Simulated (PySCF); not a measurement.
Gas-phase reaction: SiCl2F2 + SiCl + 3 Cl = 2 SiCl3F

Energies from PySCF (xtb for GFN2), thermal terms from the rigid-rotor harmonic-oscillator model, ideal gas at 1 bar. † marks an energy on the PBE0/def2-TZVP geometry and frequencies; other levels use their own. MP2 and CCSD(T) freeze the core. 6-31G* has spherical d functions here. Open shells (unrestricted): SiCl (multiplicity 2, electronic degeneracy 4), Cl (multiplicity 2, electronic degeneracy 6); the rest are closed-shell singlets. GFN2 has no spin-polarisation term. Spin-orbit splitting is ignored; it lowers the true energy and changes the entropy of SiCl, Cl. MP2 isn't extrapolated to the basis-set limit; its ΔH°(298 K) is -1117.2 kJ in def2-SVP and -1213.1 kJ in def2-TZVPP. CCSD(T) isn't extrapolated to the basis-set limit; its ΔH°(298 K) is -1053.1 kJ in def2-SVP and -1131.6 kJ in def2-TZVPP. The harmonic model lacks anharmonicity and excited electronic states, which grow with temperature; levels with a mode under 35 cm⁻¹ are left out.

| level | ΔE electronic, kJ | ΔH°(298 K), kJ | ΔS°(298 K), J/K | ΔG°(1200 K), kJ |
|---|---|---|---|---|
| CCSD(T)/def2-SVP† | -1061 | -1053 | -403 | -570 |
| CCSD(T)/def2-TZVPP† | -1139 | -1132 | -403 | -649 |
| GFN2-xTB | -1071 | -1065 | -393 | -595 |
| HF/6-31G* | -835 | -826 | -408 | -337 |
| MP2/def2-SVP† | -1125 | -1117 | -403 | -634 |
| PBE0/def2-TZVP | -1172 | -1164 | -403 | -681 |
| r2SCAN/def2-TZVP† | -1200 | -1192 | -403 | -709 |
| LDA/def2-TZVP† | -1354 | -1346 | -403 | -863 |
| ωB97M-V/def2-TZVP† | -1197 | -1189 | -403 | -706 |
| ωB97X-V/def2-TZVP† | -1194 | -1186 | -403 | -703 |
ΔH° is lowest at LDA/def2-TZVP† and highest at HF/6-31G*. No reference value is set beside these.
